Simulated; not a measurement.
Input for the program: R-wB97X-V/def2-TZVPP on CH4O2Pb (SMILES C[O][Pb][OH]), a point of a torsion scan. Elements past Kr take the def2 small-core potentials; no spin–orbit coupling.

Input for the program:
```yaml
crystal:
  periodic: [false, false, false]
  atoms:
    - {symbol: C, position_ang: [-1.52578620, 0.23228655, 0.54169394]}
    - {symbol: O, position_ang: [-0.39743920, 0.61705763, -0.15957579]}
    - {symbol: Pb, position_ang: [1.14396425, 0.25630331, -1.49155504]}
    - {symbol: O, position_ang: [1.58617277, -1.80749882, -1.36504559]}
    - {symbol: H, position_ang: [-2.42882992, 0.48836511, -0.02782724]}
    - {symbol: H, position_ang: [-1.56597153, 0.76227768, 1.50205953]}
    - {symbol: H, position_ang: [-1.53951473, -0.84707577, 0.74322846]}
    - {symbol: H, position_ang: [1.16128648, -2.47807534, -0.83916670]}
basis:
  gaussian:
    orbitals: def2-TZVPP
hamiltonian:
  xc: {name: wB97X-V}
scf: {lower_state_search: off}
```

The log:

```
WARN dft: RAYON_NUM_THREADS=1 ignored (pool sized by the plan → 1); use --threads N
Functional definition: wB97X-V
these checks for a lower state are left out or cut short: stability, starts, cluster_reference, orbital_swaps, neighbouring_geometries, increment
integrals: 0.14 GiB planned
1135 factors; their error is unknown
integrals: 0.17 GiB planned
312 factors; integrals over basis functions are off by at most 1.1e-5 eV
mean field: 1.17 GiB planned
mean field evaluation 1: about -10434.7261 eV, gradient 7.5e1 eV
mean field evaluation 2: about -10422.3663 eV, gradient 1.1e2 eV
mean field evaluation 4: about -10444.9301 eV, gradient 2.8e0 eV
mean field evaluation 8: about -10444.9522 eV, gradient 1.4e-1 eV
mean field evaluation 16: about -10444.9776 eV, gradient 4.6e-4 eV
mean field -10444.97756354 eV, -383.8458455999 hartree, gradient 3.8e-6 eV, S^2 0.000000; 0 other end points of the search recorded, 0 dependent functions left out
reference -10444.97756124 eV, -383.8458455154 hartree; 24, 24 occupied and 175, 175 virtual orbitals, 1135 factors
Total energy: -10444.97756124 eV, -383.8458455154 hartree
Checks for a lower state left out: stability, starts, cluster_reference, orbital_swaps, neighbouring_geometries, increment
```

The calculation finished and met its thresholds.

Cost: very roughly 7 core-seconds.
